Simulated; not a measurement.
CF₃I, charge +1, doublet, geometry from GFN2-xTB (a state made from the parent by changing its charge; the spin is typed, not shown lowest) (all electrons, no relativity); HF/3-21G.

Input for the program:
Input for the program:
```yaml
crystal:
  periodic: [false, false, false]
  atoms:
    - {symbol: F, position_ang: [-1.79775199, 1.18889649, -0.24030352]}
    - {symbol: C, position_ang: [-1.51379715, -0.03285996, -0.03914968]}
    - {symbol: F, position_ang: [-1.79645323, -0.48453101, 1.11405492]}
    - {symbol: F, position_ang: [-1.73419829, -0.82002900, -1.01155405]}
    - {symbol: I, position_ang: [1.07619650, 0.02336097, 0.02783249]}
basis:
  gaussian:
    orbitals: 3-21G.json
    occupation: {up: {"A'": 29, "A''": 14}, down: {"A'": 28, "A''": 14}}
hamiltonian:
  xc: hf
total_charge: 1
magnetization: {spin_polarized: true, initial_magnetization: 1}
```
The basis file holds 3-21G in the JSON format of the Basis Set Exchange.

Q: Predict the main parts of the log of this run.

A: 
```
Functional definition: HF
the irreps are read with x along [1.000, 0.000, -0.000], y along [-0.000, 0.629, 0.777] and z along [0.001, -0.777, 0.629] of the geometry given
788 factors; integrals over basis functions are off by at most 1.8e-4 eV
mean field evaluation 1: about -196511.3772 eV, gradient 3.5e1 eV
mean field evaluation 2: about -196515.5753 eV, gradient 2.3e0 eV
mean field evaluation 4: about -196515.7368 eV, gradient 4.4e-1 eV
mean field evaluation 8: about -196515.7392 eV, gradient 1.7e-4 eV
mean field -196515.73921832 eV, -7221.8202131209 hartree, gradient 3.6e-6 eV, S^2 0.834841; 0 other end points of the search recorded, 0 dependent functions left out
reference -196515.73921832 eV, -7221.8202131209 hartree; 43, 42 occupied and 26, 27 virtual orbitals, 788 factors
Total energy: -196515.73921832 eV, -7221.8202131209 hartree
```
